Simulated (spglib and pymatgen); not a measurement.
# ZrIn$_{3}$: one structure

Given:

```
CELL_PARAMETERS angstrom
     -2.13151     2.13151     4.93511
      2.13151    -2.13151     4.93511
      2.13151     2.13151    -4.93511
ATOMIC_POSITIONS crystal
  Zr 0.00000 0.00000 0.00000
  In 0.25000 0.75000 0.50000
  In 0.75000 0.25000 0.50000
  In 0.50000 0.50000 0.00000
```

Question: Reduce this cell to its standard setting and name the space group.

Answer: Tetragonal, point group 4/mmm, Pearson symbol tI8; the primitive cell holds 4 atoms. Sites, in one of the equivalent choices of origin:

Space group I4/mmm (No. 139); a = b = 4.263 Å, c = 9.870 Å, α = β = γ = 90.00°

| atom | site | symmetry | x | y | z |
|---|---|---|---|---|---|
| Zr | 2a | 4/mmm | 0.0000 | 0.0000 | 0.0000 |
| In | 4d | -4m2 | 0.0000 | 0.5000 | 0.2500 |
| In | 2b | 4/mmm | 0.0000 | 0.0000 | 0.5000 |

The structure is the DFT-relaxed one (GGA, GGA+U or r2SCAN) of Materials Project entry mp-570578. Analysis: spglib and pymatgen, 0.01 Å.
